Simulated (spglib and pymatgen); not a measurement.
```cif
data_Bi2BrO4Tb
_chemical_formula_sum 'Tb1 Bi2 Br1 O4'
_space_group_name_H-M_alt 'P4/mmm'
_space_group_IT_number 123
_space_group_name_Hall '-P 4 2'
_cell_length_a 3.92494
_cell_length_b 3.92494
_cell_length_c 9.29141
_cell_angle_alpha 90.000
_cell_angle_beta 90.000
_cell_angle_gamma 90.000
loop_
_atom_site_label
_atom_site_type_symbol
_atom_site_symmetry_multiplicity
_atom_site_Wyckoff_symbol
_atom_site_fract_x
_atom_site_fract_y
_atom_site_fract_z
_atom_site_occupancy
Tb1 Tb 1 a 0.00000 0.00000 0.00000 1
Bi1 Bi 2 h 0.50000 0.50000 0.27058 1
Br1 Br 1 b 0.00000 0.00000 0.50000 1
O1 O 4 i 0.00000 0.50000 0.15037 1
```

Problem. Do the factor-group analysis of the Γ-point phonons.

Solution. Point group 4/mmm, 8 atoms in the primitive cell, 24 modes. Γ = 2A1g + B1g + 3Eg + 4A2u + B2u + 5Eu. Acoustic: A2u + Eu. IR active: 3A2u + 4Eu. Raman active: 2A1g + B1g + 3Eg. Silent: B2u. (Labels as in phonopy's character tables, standard setting.)

The structure is the DFT-relaxed one (GGA, GGA+U or r2SCAN) of Materials Project entry mp-549475. By spglib and pymatgen, symprec 0.01 Å.
